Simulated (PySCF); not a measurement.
Gas-phase reaction: 4 S + O2 = 2 S2O

Energies from PySCF, thermal terms from the rigid-rotor harmonic-oscillator model, ideal gas at 1 bar. The comparison is the NASA 1993 polynomial table, which mixes measured and estimated data. After a fit of one offset per element over all species, the range-separated, M06-2X, PBE0/def2-QZVP and CCSD(T)/def2-TZVPP enthalpies, where run, lie to one side of the table for S2O (+20 kJ/mol): a fault of the table's entry, another state or a shared error of the levels is possible; this was not checked at source. † marks an energy on the PBE0/def2-TZVP geometry and frequencies. Open shells (unrestricted): S (multiplicity 3), O2 (multiplicity 3); the rest are closed-shell singlets. Spin-orbit splitting is ignored; it lowers the true energy and changes the entropy of S. The table's entry may be an old estimate for S2O (not checked at source).

BLYP/def2-TZVP† gives ΔH°(298 K) = -1197.3 kJ.

### Question
What does PBE0/def2-QZVP† give, and where does the table lie?

### Answer
PBE0/def2-QZVP†: -1186.5 kJ. Table: -1220.9 kJ.
